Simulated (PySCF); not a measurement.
Gas-phase reaction: 2 WF₄NH + 2 F₂ ⇌ 2 WF₆ + N₂H₂

Energies from PySCF, thermal terms from the rigid-rotor harmonic-oscillator model, ideal gas at 1 bar. † marks an energy on the PBE0/def2-TZVP geometry and frequencies. All species are closed-shell singlets. W: scalar-relativistic def2 core potential, no spin-orbit coupling. WF₄NH: computed as isolated molecules; such fragments, hydroxides, amides, oligomers or adducts are transient or little studied in the gas.

HF/def2-TZVP† gives ΔH°(298 K) = -1080 kJ.

Q: What do BLYP/def2-TZVP†, ωB97X-V/def2-TZVP†, PBE0/def2-QZVP† give?

A: BLYP/def2-TZVP†: -1004 kJ; ωB97X-V/def2-TZVP†: -1043 kJ; PBE0/def2-QZVP†: -1034 kJ. For scale, ΔH°(298 K) is -1080 kJ at this level, -1039 kJ at ωB97M-V/def2-TZVP†, and runs from -1434 to -982 kJ over the 17 levels computed.
